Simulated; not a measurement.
Molecule: sum formula NaBH₃ (charge -1, singlet). It need not be the lowest isomer of its formula. 
Coordinates optimised at B3LYP-D3(BJ)/def2-TZVP:
SMILES: [BH3-][Na]
```xyz
5

B      0.0197     0.0297    -1.7120
Na    -0.0146    -0.0220     1.2681
H      1.2169     0.0305    -1.7825
H     -0.5770     1.0675    -1.7852
H     -0.5778    -1.0043    -1.8212
```
Charge -1, spin multiplicity 1.

Basis-set convergence of Hartree-Fock and MP2 correlation energies (hartree) with the program. Correlated levels leave the core frozen unless marked. Spin-orbit coupling is left out. No relativistic terms.

The Hartree-Fock reference is unstable (checked in the largest basis), which strains HF and MP2. The T1 diagnostic of CCSD in the largest basis is 0.091, which is high, so the coupled-cluster rows are less sure than usual.

```json
[
 {"basis": "def2-SVPD", "functions": "62", "E(HF)": "-188.15272", "E(corr, MP2)": "-0.13038"},
 {"basis": "def2-TZVPPD", "functions": "123", "E(HF)": "-188.24384", "E(corr, MP2)": "-0.14807"},
 {"basis": "def2-QZVPPD", "functions": "220", "E(HF)": "-188.25302", "E(corr, MP2)": "-0.15539"}
]
```

Extrapolating the two largest sets (X = 3 and 4) as X^-3: E(corr) = (64·(-0.15539) - 27·(-0.14807))/37 = -0.1607 Eh, an estimate of the basis-set limit. The largest set recovers 96.7 % of it, the smallest 81.1 %.
